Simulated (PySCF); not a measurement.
BHN, SMILES [B]=N (connectivity only; charge and spin as stated), charge +1, multiplicity 1.

The structure is a stationary point at r2SCAN-D4/def2-TZVPD. The multiplicity is an assumed one; other spin states were not compared. The isomer is the one that the SMILES or the coordinates give; other isomers of the formula were not compared.

Calculation: PySCF with r2SCAN-D4/def2-TZVPD.

No scaling factor is applied to the harmonic values.

Modes within 1.5 cm⁻¹ of each other (mostly degenerate sets) share a row, with their intensities summed.

Computed harmonic wavenumbers and intensities:
```tsv
mode	ν (cm⁻¹)	IR (km/mol)	Raman (Å⁴/amu)	depolarisation	moving atoms (share of kinetic energy)
1–2	357	0.6	1233.8	0.75	H 76 %, N 19 %
3	2076	4.8	2238.0	0.07	B 57 %, N 35 %
4	3660	489.9	61.2	0.70	H 89 %, N 11 %
```
